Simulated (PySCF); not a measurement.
Gas-phase reaction: 2 Si(CH3)4 + CH3SiH3 = 3 (CH3)3SiH

Computed with PySCF (xtb for GFN2) and rigid-rotor harmonic-oscillator thermochemistry at 1 bar. † marks an energy on the PBE0/def2-TZVP geometry and frequencies; other levels use their own. CCSD(T) freezes the core. All species are closed-shell singlets. B3LYP is the form with VWN-RPA correlation. CCSD(T) isn't extrapolated to the basis-set limit.

B3LYP/def2-TZVP† gives ΔH°(298 K) = -1 kJ.

Question: What do GFN2-xTB, BLYP/def2-TZVP†, CCSD(T)/def2-SVP† give?

Answer: GFN2-xTB: -2 kJ; BLYP/def2-TZVP†: -1 kJ; CCSD(T)/def2-SVP†: 8 kJ. For scale, ΔH°(298 K) is -1 kJ at this level, 5 kJ at ωB97M-V/def2-TZVP†, and runs from -2 to 9 kJ over the 18 levels computed.
